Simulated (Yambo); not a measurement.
Yambo run on Sr₂NCl (space group R-3m, No. 166) under isotropic strain of -1.5 % on all lattice vectors. The wavefunctions come from this Quantum ESPRESSO step (PBEsol, PseudoDojo standard norm-conserving files, scalar-relativistic):

```
&CONTROL
  calculation = 'nscf'
  pseudo_dir = './pseudo'
  outdir = './out'
/
&SYSTEM
  ibrav = 0
  nat = 4
  ntyp = 3
  ecutwfc = 84.0
  ecutrho = 336.0
  occupations = 'fixed'
  force_symmorphic = .true.
  nbnd = 133
/
&ELECTRONS
  conv_thr = 4e-09
  diago_full_acc = .true.
  diago_thr_init = 1e-08
/
ATOMIC_SPECIES
N 14.0070 N.upf
Cl 35.4500 Cl.upf
Sr 87.6200 Sr.upf
CELL_PARAMETERS angstrom
  1.893987901472   1.093494424757   6.868755467061
 -1.893987901472   1.093494424757   6.868755467061
  0.000000000000  -2.186988849514   6.868755467061
ATOMIC_POSITIONS crystal
N   0.500000000000   0.500000000000   0.500000000000
Cl   0.000000000000   0.000000000000   0.000000000000
Sr   0.768803264100   0.768803264100   0.768803264100
Sr   0.231196735900   0.231196735900   0.231196735900
K_POINTS automatic
4 4 4 0 0 0
```

Yambo input:

```
rim_cut
gw0
dyson
el_el_corr
HF_and_locXC
ppa
em1d
RandQpts= 1000000
RandGvec= 1 Ry
EXXRLvcs= 84 Ry
VXCRLvcs= 336 Ry
Chimod= "HARTREE"
% BndsRnXp
 1 | 132 |
%
NGsBlkXp= 7 Ry
% LongDrXp
 1.0 | 1.0 | 1.0 |
%
PPAPntXp= 27.2114 eV
% GbndRnge
 1 | 132 |
%
GTermKind= "BG"
DysSolver= "n"
ExtendOut
% QPkrange
 1 | 1 | 16 | 17 |
 3 | 3 | 16 | 17 |
 7 | 7 | 16 | 17 |
%
```

k points by index: 1 = Γ, 3 = L, 7 = F.

Resulting energies as the program prints them:

```
#    K-point    Band    Eo [eV]    E [eV]    E-Eo [eV]    Vxc [eV]    Vnlxc [eV]    Sc|Eo [eV]    Sc|E [eV]    dSc/dw|Eo [eV]    Re(Z)    Im(Z)
#
    1    16    -0.201958    -0.722320    -0.520362    -14.94284    -18.37411    2.761262    2.910910    -7.823127    0.776697    -0.001928
    1    17    2.281839    2.760426    0.478587    -9.581658    -5.267778    -3.739830    -3.835293    -5.426654    0.833731    -0.001100
    3    16    -0.081931    -0.581169    -0.499239    -15.06269    -18.47171    2.766861    2.909781    -7.787490    0.777488    -0.001904
    3    17    2.602099    3.302163    0.700065    -9.922746    -5.100995    -3.980770    -4.121687    -5.476564    0.832458    -0.001131
    7    16    0.000000    -0.516676    -0.516676    -15.23118    -18.69239    2.796685    2.944529    -7.784132    0.777564    -0.001785
    7    17    1.665363    2.281596    0.616233    -9.231278    -4.789719    -3.706699    -3.825326    -5.237423    0.838593    -0.001077
```
(The two width columns are left out.) Convergence of these settings isn't established.

Geometry strained from the cell relaxed with PBEsol, atoms relaxed again.
